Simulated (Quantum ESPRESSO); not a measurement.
K₂LiScF₆, space group Fm-3m (No. 225):

```
K2LiScF6
1.0
    0.00000     4.14481     4.14481
    4.14481     0.00000     4.14481
    4.14481     4.14481     0.00000
K Li Sc F
2 1 1 6
Cartesian
  2.07240   2.07240   2.07240
  6.21721   6.21721   6.21721
  4.14481   4.14481   4.14481
  0.00000   0.00000   0.00000
  4.14481   4.14481   1.99585
  4.14481   4.14481   6.29376
  1.99585   4.14481   4.14481
  6.29376   4.14481   4.14481
  4.14481   1.99585   4.14481
  4.14481   6.29376   4.14481
```
The cell was made here from a computed Materials Project entry: F5 and its equivalents moved by 0.04 Å along (0.00, 0.00, -1.00), space group kept. The parent is K2LiScF6 in Fm-3m; whether this form has been observed was not checked. Stability against distortions was not tested. The run has no spin polarisation.

```json
[
 {"site": "K", "Wyckoff letter": "c", "site symmetry": "-43m"},
 {"site": "Li", "Wyckoff letter": "b", "site symmetry": "m-3m"},
 {"site": "Sc", "Wyckoff letter": "a", "site symmetry": "m-3m"},
 {"site": "F", "Wyckoff letter": "e", "site symmetry": "4mm"}
]
```

Cores are frozen. Against all-electron runs on small test molecules, this scheme's |Vzz| missed by −6 to +4 % (−29 % in KF) on F.

Task: Where does symmetry force the field gradient to vanish or to be axial, and what does a PBE PAW density (pw.x of a modified build of Quantum ESPRESSO, JTH datasets) with the all-electron reconstruction of Petrilli and co-workers give?

Result: 
```
site                                by symmetry  Vzz (a.u.)   η_Q
----  -----------------------------------------  ----------  ----
K                         vanishes (cubic site)           0     –
Li                        vanishes (cubic site)           0     –
Sc                        vanishes (cubic site)           0     –
F     axial, η = 0 (an axis of order 3 or more)       0.254  0.00
```
